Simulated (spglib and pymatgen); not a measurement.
**CoCl₂: one structure**

```cif
data_Cl2Co
_chemical_formula_sum 'Co1 Cl2'
_space_group_name_H-M_alt 'P-3m1'
_space_group_IT_number 164
_space_group_name_Hall '-P 3 2"'
_cell_length_a 3.54001
_cell_length_b 3.54001
_cell_length_c 5.97251
_cell_angle_alpha 90.000
_cell_angle_beta 90.000
_cell_angle_gamma 120.000
loop_
_atom_site_label
_atom_site_type_symbol
_atom_site_symmetry_multiplicity
_atom_site_Wyckoff_symbol
_atom_site_fract_x
_atom_site_fract_y
_atom_site_fract_z
_atom_site_occupancy
Co1 Co 1 a 0.00000 0.00000 0.00000 1
Cl1 Cl 2 d 0.33333 0.66667 0.22174 1
```

List the strongest reflections for Cu Kα radiation (λ = 1.54184 Å).

Simulated powder pattern, Cu Kα, λ = 1.54184 Å (kinematic, ideal powder, no thermal factors, no anomalous dispersion; the 30 strongest lines at most, above 1 %, up to 2θ = 90°):

| 2θ (°) | d (Å) | I/Imax (%) | hkl |
|---|---|---|---|
| 14.83 | 5.973 | 100 | (0001) |
| 29.13 | 3.066 | 6.6 | (1 0 -1 0) |
| 32.84 | 2.727 | 100 | (0 1 -1 1)+(1 0 -1 1) |
| 42.25 | 2.139 | 66 | (0 1 -1 2)+(1 0 -1 2) |
| 51.64 | 1.770 | 32 | (1 1 -2 0) |
| 54.04 | 1.697 | 18 | (1 1 -2 1) |
| 55.00 | 1.670 | 27 | (1 0 -1 3)+(0 1 -1 3) |
| 62.17 | 1.493 | 4.4 | (0004) |
| 62.56 | 1.485 | 13 | (2 0 -2 1)+(0 2 -2 1) |
| 68.85 | 1.364 | 14 | (2 0 -2 2)+(0 2 -2 2) |
| 70.10 | 1.342 | 3.9 | (1 0 -1 4)+(0 1 -1 4) |
| 78.80 | 1.215 | 8.7 | (0 2 -2 3)+(2 0 -2 3) |
| 80.39 | 1.195 | 2.0 | (0005) |
| 84.98 | 1.141 | 10 | (1 1 -2 4) |
| 85.33 | 1.138 | 10 | (1 2 -3 1)+(2 1 -3 1) |
| 87.68 | 1.113 | 2.0 | (0 1 -1 5)+(1 0 -1 5) |

Structure: Materials Project mp-696114, relaxed with DFT. By spglib and pymatgen, symprec 0.01 Å.
